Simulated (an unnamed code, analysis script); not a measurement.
# Easy axis and orbital moments of FeBiO3, part 2 of 2

Which way do the moments of FeBiO3 point, and how firm is the answer?

unnamed code; PBEsol, PAW set soft_1 (files made for PBE).

So far, largest orbital moment of the d or f shell (μB): step 5 (moments along [001], mesh 3×3×3) 0.0266.

## 6. Moments along [100], mesh 3×3×3

Level of this step: unnamed-code DFT on spinors with self-consistent spin-orbit coupling, moments typed along an axis; PBEsol, PAW set soft_1; PAW set soft_1 (unnamed code).

Contents of input.yaml:

```yaml
crystal:
  lattice:
    - [2.7938, 1.6130011821, 4.6223333333]
    - [-2.7938, 1.6130011821, 4.6223333333]
    - [0.0, -3.2260023641, 4.6223333333]
  atoms:
    - { symbol: Fe, position: [0.2212, 0.2212, 0.2212], spin: 3.42, spin_axis: [1.0, 0.0, 0.0] }
    - { symbol: Fe, position: [0.7212, 0.7212, 0.7212], spin: 3.42, spin_axis: [-1.0, 0.0, 0.0] }
    - { symbol: Bi, position: [0.0, 0.0, 0.0] }
    - { symbol: Bi, position: [0.5, 0.5, 0.5] }
    - { symbol: O, position: [0.3973, 0.5233, 0.9423] }
    - { symbol: O, position: [0.9423, 0.3973, 0.5233] }
    - { symbol: O, position: [0.5233, 0.9423, 0.3973] }
    - { symbol: O, position: [0.4423, 0.0233, 0.8973] }
    - { symbol: O, position: [0.0233, 0.8973, 0.4423] }
    - { symbol: O, position: [0.8973, 0.4423, 0.0233] }
kpoints:
  mp_grid: { grid: [3, 3, 3] }
hamiltonian:
  xc: pbesol
  pseudopotentials: { kind: paw_fr, paw: { folder: soft_1 }, xc_functional: pbe }
scf:
  occupations: { method: fermi_dirac, width: 0.05 }
  max_iter: 120
  convergence: { dr2_threshold: 1.0e-08 }
  lower_state_search: "off"
basis:
  ecutwfc: 420.0
magnetization:
  noncollinear: true
  spin_orbit: true
output:
  hubbard: { sites: [{ species: Fe, l: d }] }
```

On the command line:

```bash
$ dft run input.yaml --threads 1 --pin off --max-ram 2560MiB --backend cpu --events-out ev --progress --plain --runs-dir out
```

Numbers of over 12 decimals in the logs are rounded to 6 here.

The program printed:

```text
[...]
Crystal: 10 atoms, lattice volume = 124.981 Å³
Basis set: ecut = 420 eV, 2427 PW (Γ)
Bands: 118, of which v1, the nominal top of the filled ones, is band 98 counted from 1 (97 counted from 0)
Symmetry: 1 space group operations + 1 with time reversal
[...]
k-points: 15 of 27 (time reversal used)
Projection manifold: j_resolved (fully-relativistic pseudo-atomic orbitals)
[...]
k-point 14: bands = [... 94 lower, 10.8893, 10.9015, 11.1476, 11.1834, 12.2359, 12.3056, 12.4462, 12.4740, ... 16 higher]
--- Occupation matrices: 2 shells (Löwdin-built; ε = 2.00e-2, provisional) ---
  Fe0 d_3D: site group C3 (3)
  Fe0 d_3D spinor Tr n = 6.1112  λ = 0.187 0.188 0.206 0.323 0.324 0.951 0.951 0.993 0.994 0.994  [3× z2 0.33 E1/2(0.67) | 2× yz 0.30 E1/2(0.50) | 2× yz 0.31 E1/2(0.50) | 3× z2 0.33 E1/2(0.66)]
  Fe1 d_3D: site group C3 (3)
[...]
[key lines of the parts left out:]
SCF converged after 23 iterations
Magnetization: |M| = 0.1212 μB,  M = (-0.0000, -0.1212, -0.0000) μB
Free energy (F): -36830.496961 eV
Fermi energy:    11.725808 eV
```

Run time: 2.6 min. Hardware: 1 thread of Arm Neoverse V2, shared host; peak memory 0.93 GiB.

It ends canted antiferromagnetic, with 3.41 μB on the largest site. The orbital moment of Fe no. 1 has a size of 0.026 μB.

## 7. Moments along [120], mesh 3×3×3

input.yaml, as its differences from that of step 6:

```diff
@@ -6,4 +6,4 @@
   atoms:
-    - { symbol: Fe, position: [0.2212, 0.2212, 0.2212], spin: 3.42, spin_axis: [1.0, 0.0, 0.0] }
-    - { symbol: Fe, position: [0.7212, 0.7212, 0.7212], spin: 3.42, spin_axis: [-1.0, 0.0, 0.0] }
+    - { symbol: Fe, position: [0.2212, 0.2212, 0.2212], spin: 3.42, spin_axis: [0.0, -1.0, 0.0] }
+    - { symbol: Fe, position: [0.7212, 0.7212, 0.7212], spin: 3.42, spin_axis: [0.0, 1.0, 0.0] }
     - { symbol: Bi, position: [0.0, 0.0, 0.0] }
```

The program printed:

```text
[...]
Crystal: 10 atoms, lattice volume = 124.981 Å³
Basis set: ecut = 420 eV, 2427 PW (Γ)
Bands: 118, of which v1, the nominal top of the filled ones, is band 98 counted from 1 (97 counted from 0)
Symmetry: 2 space group operations
[...]
k-points: 18 of 27
Projection manifold: j_resolved (fully-relativistic pseudo-atomic orbitals)
[...]
k-point 2: bands = [... 94 lower, 10.9859, 11.0289, 11.1308, 11.1500, 12.2009, 12.3067, 12.3620, 12.4050, ... 16 higher]
  k-point 17: bands = [... 94 lower, 11.1110, 11.1387, 11.3020, 11.3205, 12.1796, 12.1901, 12.3227, 12.3282, ... 16 higher]
--- Occupation matrices: 2 shells (Löwdin-built; ε = 2.00e-2, provisional) ---
  Fe0 d_3D: site group C3 (3)
[...]
Fe1 d_3D: site group C3 (3)
[...]
[key lines of the parts left out:]
SCF converged after 24 iterations
Magnetization: |M| = 0.1212 μB,  M = (-0.1212, -0.0000, +0.0000) μB
Free energy (F): -36830.496961 eV
Fermi energy:    11.725814 eV
```

Run time: 3.2 min. Hardware: 1 thread; peak memory 0.98 GiB.

It ends canted antiferromagnetic, with 3.41 μB on the largest site. The orbital moment of Fe no. 1 has a size of 0.026 μB.

## 8. Moments along [001], mesh 4×4×4

The anisotropy is a small difference of large sums over k, so the mesh is changed to 4×4×4.

input.yaml, as its differences from that of step 7:

```diff
@@ -6,4 +6,4 @@
   atoms:
-    - { symbol: Fe, position: [0.2212, 0.2212, 0.2212], spin: 3.42, spin_axis: [0.0, -1.0, 0.0] }
-    - { symbol: Fe, position: [0.7212, 0.7212, 0.7212], spin: 3.42, spin_axis: [0.0, 1.0, 0.0] }
+    - { symbol: Fe, position: [0.2212, 0.2212, 0.2212], spin: 3.42, spin_axis: [0.0, 0.0, -1.0] }
+    - { symbol: Fe, position: [0.7212, 0.7212, 0.7212], spin: 3.42, spin_axis: [0.0, 0.0, 1.0] }
     - { symbol: Bi, position: [0.0, 0.0, 0.0] }
@@ -17,3 +17,3 @@
 kpoints:
-  mp_grid: { grid: [3, 3, 3] }
+  mp_grid: { grid: [4, 4, 4] }
 hamiltonian:
```

The program printed:

```text
[...]
Crystal: 10 atoms, lattice volume = 124.981 Å³
Basis set: ecut = 420 eV, 2427 PW (Γ)
Bands: 118, of which v1, the nominal top of the filled ones, is band 98 counted from 1 (97 counted from 0)
Symmetry: 6 space group operations
[...]
k-points: 20 of 64
Projection manifold: j_resolved (fully-relativistic pseudo-atomic orbitals)
[...]
k-point 2: bands = [... 94 lower, 11.0002, 11.0488, 11.2153, 11.2570, 12.2211, 12.3203, 12.3662, 12.4370, ... 16 higher]
  k-point 19: bands = [... 94 lower, 10.9723, 10.9723, 11.1947, 11.2086, 12.2047, 12.2047, 12.2936, 12.2987, ... 16 higher]
--- Occupation matrices: 2 shells (Löwdin-built; ε = 2.00e-2, provisional) ---
  Fe0 d_3D: site group C3 (3)
[...]
Fe1 d_3D: site group C3 (3)
[...]
[key lines of the parts left out:]
SCF converged after 18 iterations
Magnetization: |M| = 0.0000 μB,  M = (-0.0000, +0.0000, +0.0000) μB
Free energy (F): -36830.490512 eV
Fermi energy:    11.740810 eV
```

Wall time 3.1 min (1 thread); peak memory 1 GiB.

It ends antiferromagnetic, with 3.41 μB on the largest site. The orbital moment of Fe no. 1 has a size of 0.026 μB.

The spin–orbit runs not shown (4) differ from those above in the direction alone.

## 9. Levels side by side

Moments typed 45 degrees from [001] turned away from that direction in at least one run, so that direction is left out.

Directions (Cartesian, up to a sign that does not matter): [001] = (0, 0, -1); [100] = (1, 0, 0); [120] = (0, -1, 0).

Energies by direction:

| method | basis | mesh | smearing (eV) | E [001] (meV/cell) | E [100] (meV/cell) | E [120] (meV/cell) | cost of the runs that converged (core minutes) |
| --- | --- | --- | --- | --- | --- | --- | --- |
| self-consistent | PAW set soft_1 | 3x3x3 | 0.05 | 0 | -0.9652 | -0.9652 | 15.22 |
| self-consistent | PAW set soft_1 | 4x4x4 | 0.05 | 0 | -0.887 | -0.887 | 34.96 |

Atoms are numbered from 1 in the order of the input (the log counts from 0); those that repeat these sizes, with either sign, are left out. Spin and orbital moments of the d and f shells:

| method | basis | mesh | direction | atom | shell spin along it (μB) | orbital moment along it (μB) |
| --- | --- | --- | --- | --- | --- | --- |
| self-consistent | PAW set soft_1 | 3x3x3 | [001] | Fe no. 1 | 3.652 | 0.0266 |
| self-consistent | PAW set soft_1 | 3x3x3 | [100] | Fe no. 1 | 3.651 | 0.0263 |
| self-consistent | PAW set soft_1 | 3x3x3 | [120] | Fe no. 1 | 3.651 | 0.0263 |
| self-consistent | PAW set soft_1 | 4x4x4 | [001] | Fe no. 1 | 3.652 | 0.0259 |
| self-consistent | PAW set soft_1 | 4x4x4 | [100] | Fe no. 1 | 3.65 | 0.0265 |
| self-consistent | PAW set soft_1 | 4x4x4 | [120] | Fe no. 1 | 3.65 | 0.0265 |

## 10. Outcome

| Property | Result |
| --- | --- |
| easy direction among those tried, spin–orbit part | [100] and [120] (alike) |
| hardest less easiest direction, mesh 4x4x4 | 0.887 meV a cell of 10 atoms |
| orbital moment of Fe no. 1 along its axis, moments [100] | 0.0265 μB |

What this shows: The easy direction among those tried is [100] and [120], by 0.887 meV a cell against the hardest one tried, on the mesh 4x4x4. The meshes agree on the spin–orbit part's easy direction. E([100]) − E([001]) runs from -0.965 to -0.887 meV over the levels, while their cost spans 15 to 35 core minutes. With moments [120] the sublattices cant to a net spin moment of 0.116 μB a cell: weak ferromagnetism by spin–orbit coupling. On Fe no. 1 the orbital moment's part along the typed axis, for moments [100], is parallel to the spin, 0.73 % of it. Only a few collinear orders of small cells were compared at the start, and the real order can be another. Magnetic dipole terms are not in these energies. Point dipoles of the size of the site spins add -0.010 meV for «[100]» and -0.010 meV for «[120]» against «[001]», which leaves the lowest direction as it is. Without a U, semilocal functionals delocalise the d or f electrons of such compounds, which shrinks moments, overestimates superexchange, narrows or closes the gap and can change the order. Energies are free energies at a smearing of 0.05 eV, and with partly filled levels differences shift, at times strongly, as the smearing goes to zero. In doubt: the program's search for lower states was switched off, so a lower magnetic state than those reached may exist.

[Logs and program files are shortened in this print: banners, set-up blocks, solver, clock and traceback lines can be left out without a mark of their own.]

[Logs are printed without paths, hosts, clocks, repeated set-up lines and the standing remarks that a program may print on its own settings, such as how far it seeks lower states.]

[Hosts, paths, dates, database ids (printed as entryN), source tags and the programs' standing remarks are cut or masked in the printed files.]
